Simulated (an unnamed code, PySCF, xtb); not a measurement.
Bond stretch in SMILES NC (CH5N). The N2–H7 bond (N2 also carries C, H; H7 carries nothing else) is stretched with both fragments frozen at the PBE0/def2-TZVP optimised geometry. Each curve is given relative to its own lowest point near equilibrium.

| R / Å | A | B | C |
|---|---|---|---|
| 0.76 | 262.7 | 249.5 | 261.7 |
| 0.80 | 168.6 | 160.1 | 164.3 |
| 0.86 | 75.7 | 72.0 | 71.5 |
| 0.92 | 24.9 | 23.6 | 22.7 |
| 0.96 | 7.7 | 7.3 | 6.8 |
| 0.99 | 1.5 | 1.4 | 1.2 |
| 1.01 | 0.0 | 0.0 | 0.0 |
| 1.03 | 0.3 | 0.3 | 0.4 |
| 1.06 | 3.6 | 3.6 | 3.7 |
| 1.13 | 21.8 | 21.3 | 20.8 |
| 1.18 | 41.1 | 40.1 | 38.7 |
| 1.24 | 68.6 | 66.8 | 64.4 |
| 1.37 | 136.0 | 132.2 | 129.2 |
| 1.50 | 233.1 | 198.2 | 196.9 |
| 1.65 | 329.9 | 266.4 | 270.5 |
| 1.82 | 377.2 | 328.2 | 343.8 |
| 1.99 | 396.4 | 372.3 | 404.9 |
| 2.23 | 405.9 | 409.5 | 470.7 |
| 2.46 | 408.6 | 427.1 | 515.0 |
| 2.71 | 409.5 | 436.1 | 547.7 |
| 3.04 | 409.9 | 441.0 | 573.9 |
| 3.52 | 410.2 | 443.2 | — |

Energies in kJ/mol.

Problem. Which curve belongs to which method? The methods are GFN1-xTB (xtb 6.7.1); SC NEVPT2 on CASSCF(2,2)/cc-pVTZ, frozen core run with the unnamed code; PySCF with unrestricted MP2 (frozen core)/6-31G*, spherical d.

Solution. A is UMP2/6-31G*; B is NEVPT2; C is GFN1-xTB.

Dashes: no converged value, or the column stops at the first point that the program doubted or that broke a chosen test of continuity, which isn't proof of a fault.

The unrestricted determinant behind UMP2/6-31G* is spin-contaminated at 1.50 to 3.52 Å (<S²> up to 1.0, against 0.00 for a pure singlet).
